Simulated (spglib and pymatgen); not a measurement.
## KLu(CO3)2 in C2/c

Space group C2/c (No. 15); a = 8.4617 Å, b = 9.3999 Å, c = 6.8624 Å, α = γ = 90.00°, β = 110.77°

```csv
atom,site,symmetry,x,y,z
K,4e,2,0.0000,0.3797,0.2500
Lu,4e,2,0.0000,0.0955,0.7500
C,8f,1,0.2319,0.1224,0.2559
O,8f,1,0.3325,0.2278,0.2788
O,8f,1,0.2656,0.0157,0.3835
O,8f,1,0.0832,0.1179,0.1044
```

### Question
What layers does a cut along (010) meet, and what is the surface unit cell?

### Answer
Surface mesh 6.862 Å × 8.462 Å, angle 110.8°, area 54.29 Å². The stacking repeats (up to a lateral shift) every 4.700 Å. Layers (atoms within 0.1 Å grouped), per mesh:

```
layer  height (Å)    atoms  gap to next (Å)
-----  ----------  -------  ---------------
1            0.00       O2             0.42
2            0.42       O2             1.01
3            1.43  C2 K O2             0.23
4            1.66       Lu             0.75
5            2.41       O2             0.30
6            2.71       O2             0.75
7            3.46       Lu             0.23
8            3.69  O2 K C2             1.01
```

Coordinates from mp-1211517 of the Materials Project (computed, not measured). By spglib and pymatgen, symprec 0.01 Å.
